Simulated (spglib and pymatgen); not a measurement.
## Sm(MgBi)2 in P-3m1

Space group P-3m1 (No. 164); a = b = 4.870 Å, c = 7.406 Å, α = β = 90.00°, γ = 120.00°

```
atom  site  symmetry       x       y       z
----  ----  --------  ------  ------  ------
Sm      1a      -3m.  0.0000  0.0000  0.0000
Mg      2d       3m.  0.3333  0.6667  0.3575
Bi      2d       3m.  0.6667  0.3333  0.2404
```

Problem. How many optical modes are there at Γ, of which symmetry, and which show in IR and Raman spectra?

Solution. Point group -3m, 5 atoms in the primitive cell, 15 modes. Γ = 2A1g + 2Eg + 3A2u + 3Eu. Acoustic: A2u + Eu. IR active: 2A2u + 2Eu. Raman active: 2A1g + 2Eg. Silent: none. (Labels as in phonopy's character tables, standard setting.)

The structure is the DFT-relaxed one (GGA, GGA+U or r2SCAN) of Materials Project entry mp-1068021. (spglib and pymatgen; tolerance 0.01 Å.)
